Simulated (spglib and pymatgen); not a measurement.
A powder of Cs3CdH5 is tetragonal.

Simulated powder pattern, Cu Kα, λ = 1.54184 Å (kinematic, ideal powder, no thermal factors, no anomalous dispersion; the 18 strongest lines at most, above 1 %, up to 2θ = 90°):

```tsv
2θ (°)	I/Imax (%)
24.71	40
25.43	100
28.15	29
30.08	24
31.86	23
41.66	20
43.02	9.1
45.05	13
45.48	9.9
48.13	6.7
48.19	17
48.44	7.6
49.66	10
50.67	8.1
56.97	9.2
58.06	6.3
72.71	8.9
73.99	6.2
```

Question: What lattice and cell parameters give these lines?

Answer: Centring I, a = b = 8.403 Å, c = 12.682 Å, α = β = γ = 90.00°. Lines: 24.71° (211), 25.43° (202), 28.15° (004), 30.08° (220), 31.86° (213), 41.66° (224), 43.02° (215), 45.05° (411), 45.48° (402), 48.13° (332), 48.19° (206), 48.44° (420), 49.66° (413), 50.67° (422), 56.97° (424), 58.06° (415), 72.71° (622), 73.99° (604). The structure behind the pattern has space group I4/mcm (No. 140); the lines alone need not fix it.

The structure is the DFT-relaxed one (GGA, GGA+U or r2SCAN) of Materials Project entry mp-1184118. Analysis: spglib and pymatgen, 0.01 Å.
